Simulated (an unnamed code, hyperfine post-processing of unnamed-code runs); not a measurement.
# A contact shift by hand: 7Li in CsLiMnS2

A spin-polarised calculation (DFT, PBEsol+U, plane-wave PAW, default files (PAW set soft_2), collinear spin, scalar-relativistic; the unnamed code) with all Mn moments parallel (S = 2.5 each) puts a spin density ρ↑ − ρ↓ of -0.02687 e/Å³, counted along the moments, at one Li nucleus (4 Mn through links of 73° (8)). Take g = 2, spin-only moments and Θ = 0 K (a pure Curie law); γ/2π of 7Li is 16.5483 MHz/T.

**Task.** Find the contact field, the hyperfine constant and the contact shift at 340 K and 380 K, supposing that the crystal is a paramagnet with these local moments at both.

1. A spin density ρ_s carries a moment density μB ρ_s, and the contact field is B_c = (2μ₀/3) μB ρ_s. For 1 e/Å³ that is 7.769 T, so B_c = -0.2088 T.

2. With H = A S·I summed over the ions, A = γB_c/(2πS) = 16.5483 × −0.2088 / 2.5 = -1.38 MHz.

3. In a field B0 the paramagnet reaches only a fraction of saturation, M/M_sat = g μB (S + 1) B0 / [3 k_B (T − Θ)]. At 340 K this is 4.6098e-03 per tesla, or 2.17 % at 4.7 T.

4. The shift is that fraction of B_c over B0, so B0 drops out: δ = -0.2088 × 4.6098e-03 × 10⁶ = -963 ppm at 340 K.

5. At 380 K it scales by (340 − Θ)/(380 − Θ) = 0.895, to -861 ppm.

6. The sign says that the spin at the nucleus is opposite to the Mn moments, as where spin polarisation outweighs delocalisation. Over this level and the 2 others of the session's ladder with the same moment and an open gap (any hybrids aside), the field runs from -0.329 to -0.209 T. Spin flips in this cell gave a rough Θ of -159 K, not relied on, which would scale the first shift by 0.68. The flip reverses only 2 of the 4 nearest couplings; if all are alike and farther ones are small, Θ would be near -318 K, and at 340 K every shift would be 0.52 times the value at Θ = 0. Orbital and pseudocontact parts are not included.

Wall times in the study that this comes from, which may hold more runs than are used here (unnamed code, CsLiMnS2, 10 atoms), all on 4 threads of Arm Neoverse V2, shared host:

| run | level | k-mesh | cutoff | runs | wall time |
| --- | --- | --- | --- | --- | --- |
| relaxation of atoms and fields at the nuclei | PBEsol+U, spin-polarised | 3×5×5 | 420 eV | 1 | 35 s |
| SCF and fields at the nuclei | PBEsol+U, spin-polarised | 3×6×6 | 420 eV | 2 | 14 to 31 s each |
| SCF and fields at the nuclei | r2SCAN, spin-polarised | 3×6×6 | 500 eV | 1 | 64 s |
| SCF and fields at the nuclei | r2SCAN+U, spin-polarised | 3×6×6 | 500 eV | 1 | 70 s |
| SCF and fields at the nuclei | B3LYP, spin-polarised | 2×4×4 | 420 eV | 1 | 2.7 min |
| SCF and fields at the nuclei (altered settings) | PBEsol+U, spin-polarised | 3×6×6 | 420 eV | 1 | 47 s |
| SCF and fields at the nuclei (altered settings) | r2SCAN+U, spin-polarised | 3×6×6 | 500 eV | 1 | 84 s |

[Hosts, paths, dates, database ids (printed as entryN), source tags and the programs' standing remarks are cut or masked in the printed files.]
